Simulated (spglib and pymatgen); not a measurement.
Rb$_{2}$PdCl$_{4}$ structure problem

A powder of Rb₂PdCl₄ is tetragonal.

Simulated powder pattern, Cu Kα1, λ = 1.54056 Å (kinematic, ideal powder, no thermal factors, no anomalous dispersion; the 18 strongest lines at most, above 1 %, up to 2θ = 90°):

```tsv
2θ (°)	I/Imax (%)
12.20	68
23.85	29
24.53	15
26.87	100
27.48	9.2
32.12	31
34.48	10
34.97	52
41.52	16
44.65	45
45.05	8.0
49.93	11
50.30	16
55.38	25
57.94	13
67.20	13
69.50	13
77.94	8.4
```

Task: What lattice and cell parameters give these lines?

Result: Centring P, a = 7.2505 Å, b = 7.2505 Å, c = 4.3464 Å, α = 90.00°, β = 90.00°, γ = 90.00°. Lines: 12.20° (100), 23.85° (101), 24.53° (200), 26.87° (111), 27.48° (210), 32.12° (201), 34.48° (211), 34.97° (220), 41.52° (002), 44.65° (311), 45.05° (320), 49.93° (321), 50.30° (400), 55.38° (222), 57.94° (331), 67.20° (402), 69.50° (511), 77.94° (313). The structure behind the pattern has space group P4/mmm (No. 123); the lines alone need not fix it.

Structure: Materials Project mp-1025201, relaxed with DFT. (spglib and pymatgen; tolerance 0.01 Å.)
